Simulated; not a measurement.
Unnamed-code run on PbO2 (Cmm2, 6 atoms in the cell): self-consistent single point.

Method of the run: PBE, harder PAW files (source: dft) (plane waves; the unnamed code).

```
PbO2
1.0
    4.97488     0.00000     0.00000
    0.00000     4.97488     0.00000
    0.00000     0.00000     3.40017
Pb O
2 4
Direct
  0.00000   0.00000   0.01470
  0.50000   0.50000   0.50000
  0.30700   0.30700   0.00000
  0.80700   0.19300   0.50000
  0.19300   0.80700   0.50000
  0.69300   0.69300   0.00000
```

Reference input (self-consistent single point, DFT, PBE, plane waves, default PAW files): basis.ecutwfc = 420 eV; kpoints.mp_grid.grid = 5 5 7; hamiltonian.xc = pbe; hamiltonian.pseudopotentials = {kind: paw} (the program's default PAW files); scf.occupations.method = fermi_dirac; scf.occupations.width = 0.1 eV. This run's input differs from it in these lines:

Input for the unnamed code:
```diff
@@ -13,3 +13,3 @@
 basis:
-  ecutwfc: 420.0 eV
+  ecutwfc: 650.0 eV
 kpoints:
@@ -18,3 +18,3 @@
   xc: pbe
-  pseudopotentials: { kind: paw }
+  pseudopotentials: { kind: paw, source: dft }
 scf:
```

Log, with long lists cut:

```
SCF iter   1: F=—  HF=-32851.384292 eV  |F-HF|=—  |Δ(HF+E_count)|=         —  Δρ=7.62e-2  dr2=3.65e0  ethr=3.10e-3  ⟨swp⟩=5.4  Hψ=4977  notcnv=0
all-band conjugate gradients solve this SCF's bands
preconditioner: auto → Resta (q_TF=auto, 2.633 Å⁻¹)
SCF iter   2: F=—  HF=-32850.534678 eV  |F-HF|=—  |Δ(HF+E_count)|=   8.50e-1  Δρ=3.58e-2  dr2=5.28e-1  ethr=3.10e-3  ⟨swp⟩=2.8  Hψ=2880  notcnv=0  defer=69
   [... lines left out ...]
SCF iter   6: F=—  HF=-32850.477019 eV  |F-HF|=—  |Δ(HF+E_count)|=   6.94e-4  Δρ=1.33e-3  dr2=1.37e-3  ethr=8.69e-7  ⟨swp⟩=2.1  Hψ=2345  notcnv=0  defer=69  recentre
SCF iter   7: F=—  HF=-32850.476834 eV  |F-HF|=—  |Δ(HF+E_count)|=   1.85e-4  Δρ=1.35e-4  dr2=1.07e-5  ethr=8.69e-7  ⟨swp⟩=2.0  Hψ=1831  notcnv=0  defer=69
SCF iter   8: F=—  HF=-32850.476809 eV  |F-HF|=—  |Δ(HF+E_count)|=   2.54e-5  Δρ=2.59e-5  dr2=4.04e-7  ethr=1.58e-8  ⟨swp⟩=2.0  Hψ=2410  notcnv=0  defer=69
SCF iter   9: F=-32850.476809 eV  HF=-32850.476809 eV  |F-HF|=2.20e-8  |Δ(HF+E_count)|=   2.01e-7  Δρ=5.01e-6  dr2=2.22e-8  ethr=1.47e-10  ⟨swp⟩=10.9  Hψ=6531  notcnv=0
SCF 1 converged in 9 iterations: F = -32850.476809 eV  dr2 = 2.22e-8
Free energy (F): -32850.476809 eV
Internal energy: -32850.462220 eV  (E = F + TS)
E sigma→0 (E₀):  -32850.469515 eV
Entropy (-TS):   -0.014589 eV (-2.432 meV/atom)
Fermi energy:    9.860683 eV
--- Forces (eV/Å), atoms counted from 1 ---
  atom   1  Pb    -0.00000000     0.00000000    -0.76588653
  atom   2  Pb    -0.00000000    -0.00000000    -0.00427042
  atom   3  O     -0.01262029    -0.01262029     0.00077417
  atom   4  O     -0.03940693     0.03940693     0.38430385
  atom   5  O      0.03940693    -0.03940693     0.38430385
  atom   6  O      0.01262029     0.01262029     0.00077417
--- Stress (GPa, compression-positive) ---
        7.079534      -0.132976      -0.000000
       -0.132976       7.079534      -0.000000
       -0.000000      -0.000000       8.690704
  P = ⅓ Tr σ = 7.6166 GPa (76.166 kbar)
  The stress holds the Pulay correction. Without it, at fixed plane waves, as pw.x and ABINIT print it: P = 4.3085 GPa
```

The run converged in 9 iterations. Against the reference run the pressure goes from 7.43 to 7.62 GPa and the largest force moves little (0.763 to 0.766 eV/Å).

The starting cell has typed, rounded lattice constants, without a prior relaxation at this level. Its lattice was rescaled by up to half a per cent. One atom was moved a little off its site on purpose. The unnamed code's pressure includes its estimate of the finite-basis (Pulay) stress. Without the estimate this run gives 4.31 GPa. The cutoff lies below the one recommended for these files. A gap is left out here, as mesh or smearing make it unsure.
